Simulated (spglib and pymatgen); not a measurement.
```cif
data_Al4Bi4Cl16Cu4S6
_chemical_formula_sum 'Al4 Cu4 Bi4 S6 Cl16'
_space_group_name_H-M_alt 'P63/m'
_space_group_IT_number 176
_space_group_name_Hall '-P 6c'
_cell_length_a 6.61010
_cell_length_b 6.61010
_cell_length_c 23.42188
_cell_angle_alpha 90.000
_cell_angle_beta 90.000
_cell_angle_gamma 120.000
loop_
_atom_site_label
_atom_site_type_symbol
_atom_site_symmetry_multiplicity
_atom_site_Wyckoff_symbol
_atom_site_fract_x
_atom_site_fract_y
_atom_site_fract_z
_atom_site_occupancy
Al1 Al 4 f 0.33333 0.66667 0.07739 1
Cu1 Cu 2 c 0.33333 0.66667 0.25000 1
Cu2 Cu 2 a 0.00000 0.00000 0.25000 1
Bi1 Bi 4 f 0.66667 0.33333 0.17534 1
S1 S 6 h 0.35471 0.33265 0.25000 1
Cl1 Cl 4 f 0.66667 0.33333 0.01247 1
Cl2 Cl 12 i 0.09127 0.33207 0.11497 1
```

Which lines does a powder of this crystal give with Cu Kα radiation (λ = 1.54184 Å)?

Simulated powder pattern, Cu Kα, λ = 1.54184 Å (kinematic, ideal powder, no thermal factors, no anomalous dispersion; the 30 strongest lines at most, above 1 %, up to 2θ = 90°):

```
2θ (°)   d (Å)  I/Imax (%)                    hkl
------  ------  ----------  ---------------------
7.55    11.711         100                 (0002)
15.48    5.725          24             (1 0 -1 0)
15.94    5.561          43             (1 0 -1 1)
24.56    3.625          30             (1 0 -1 5)
26.98    3.305          42             (1 1 -2 0)
27.66    3.225          16             (1 0 -1 6)
28.05    3.181          15             (1 1 -2 2)
29.35    3.044         8.6             (1 1 -2 3)
30.96    2.889          51             (1 0 -1 7)
31.25    2.862         9.5             (2 0 -2 0)
31.49    2.841          20             (2 0 -2 1)
34.41    2.607         7.2             (1 0 -1 8)
35.59    2.522          17             (1 1 -2 6)
36.80    2.442          20             (2 0 -2 5)
41.19    2.192         8.8             (1 1 -2 8)
41.52    2.175          11             (2 0 -2 7)
41.93    2.154         9.1  (1 2 -3 1)+(2 1 -3 1)
46.22    1.964          13  (1 2 -3 5)+(2 1 -3 5)
47.66    1.908          20             (3 0 -3 0)
48.08    1.892         7.4  (1 2 -3 6)+(2 1 -3 6)
48.33    1.883         8.2             (3 0 -3 2)
50.21    1.817          26  (2 1 -3 7)+(1 2 -3 7)
53.31    1.719         5.5            (1 0 -1 13)
54.61    1.681          13            (1 1 -2 12)
55.62    1.653         9.2             (2 2 -4 0)
65.02    1.434          13  (3 1 -4 7)+(1 3 -4 7)
68.81    1.364         7.6            (3 0 -3 12)
75.59    1.258         5.4            (3 0 -3 14)
76.21    1.249         5.6  (1 4 -5 0)+(4 1 -5 0)
78.19    1.222         5.2  (3 2 -5 7)+(2 3 -5 7)
```

The structure is the DFT-relaxed one (GGA, GGA+U or r2SCAN) of Materials Project entry mp-1195160. (spglib and pymatgen; tolerance 0.01 Å.)
